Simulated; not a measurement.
Worked example: self-consistent single point of YBiO₂F₂ (P-4m2, 6 atoms in the cell) in the unnamed code.

Method of the run: PBE0, default PAW files made with PBE (plane waves; the unnamed code).

```
CELL_PARAMETERS angstrom
      4.02236     0.00000     0.00000
      0.00000     4.02236     0.00000
      0.00000     0.00000     5.74900
ATOMIC_POSITIONS crystal
  Y  0.00000 0.00000 0.00000
  Bi 0.50000 0.50000 0.50000
  O  0.00000 0.50000 0.74563
  O  0.50000 0.00000 0.25437
  F  0.00000 0.50000 0.21962
  F  0.50000 0.00000 0.78038
```

Reference input (self-consistent single point, DFT, PBE0, plane waves, default PAW files made with PBE): basis.ecutwfc = 420 eV; kpoints.mp_grid.grid = 5 5 4; kpoints.mp_grid.shift = 0.5 0.5 0.5; hamiltonian.xc = pbe0; hamiltonian.pseudopotentials = {kind: paw} (the program's default PAW files); scf.occupations.method = fixed. This run's input differs from it in these lines:

```diff
@@ -16,3 +16,3 @@
   mp_grid:
-    grid: [5, 5, 4]
+    grid: [5, 5, 3]
     shift: [0.5, 0.5, 0.5]
```

Output, abridged:

```
   [... inner SCF lines left out ...]
SCF 1 stopped early in 3 iterations: F = -19002.688479 eV  dr2 = 3.13e-4
Functional: x = 0.75 pbe(κ = 0.804, μ = 0.2195149727645171) + 0.25 exact, c = pbe(β = 0.06672455060314922)
Exchange kernel: α = 0.2500, full range, Wigner–Seitz truncation, v(0) = 12480.9035 eV·Å³, q-mesh 5×5×3, nearest image of the exchange supercell L = 17.25 Å, …
SCF 2 stopped early in 7 iterations: F = -19004.845923 eV  dr2 = 6.34e-6
hybrid outer 1: dexx = +3.616e-2 eV, tail = 6.76e-5 eV
Exchange kernel: α = 0.2500, full range, Wigner–Seitz truncation, v(0) = 12480.9035 eV·Å³, q-mesh 5×5×3, nearest image of the exchange supercell L = 17.25 Å, …
SCF 3 converged in 5 iterations: F = -19004.845897 eV  dr2 = 4.39e-9
hybrid outer 2: dexx = +1.747e-6 eV, tail = 3.87e-8 eV, Δε = 3.56e-3 eV (about 9.75e-5 eV left of the loop's levels), ΔF = 4.04e-3 eV/Å (tail 5.74e-4)
the search or the solves at the SCF's close seem to have found levels that the self-consistency loop had missed (the run counts 2) …
hybrid SCF converged: 2 outer / 12 inner (+3 warm-up), last move |dexx| = 1.75e-6 eV, tail = 3.87e-8 eV
Stability not checked (fock_operator)
Free energy (F): -19004.845897 eV
Frozen-core exchange: fock
Internal energy: -19004.845897 eV  (E = F + TS)
E sigma→0 (E₀):  -19004.845897 eV
Fermi energy:    7.044695 eV
--- Forces (eV/Å), atoms counted from 1 ---
   [... lines left out ...]
  atom   6  F      0.00000000     0.00000000     0.19782368
--- Stress (GPa, compression-positive) ---
      -11.876204       0.000000       0.000000
        0.000000     -11.876204       0.000000
        0.000000       0.000000     -11.612416
  P = ⅓ Tr σ = -11.7883 GPa (-117.883 kbar)
  The stress holds the Pulay correction. Without it, at fixed plane waves, as pw.x and ABINIT print it: P = -12.0915 GPa
```

The run converged, with 15 iterations in all over 3 SCF loops. Against the reference run the free energy is nearly the same (within 1 meV/atom), the pressure stays at -11.79 GPa, the largest force stays at 0.198 eV/Å and the gap on the mesh goes from 4.405 to 4.213 eV.

The starting cell comes from a database of computed structures (which also holds hypothetical and non-ambient phases and stackings), without a prior relaxation at this level. Its lattice was rescaled by a random factor within 2.5 % of one. Spin-orbit coupling is off. With a pressure of about -12 GPa the cell is away from its equilibrium volume at this level. The unnamed code's pressure includes its estimate of the finite-basis (Pulay) stress. Another mesh or the band path of this cell gives a smaller gap, so this value is not converged in the mesh.

Cost on one core of a shared machine: roughly 2 min.

Keys are those of the unnamed code.
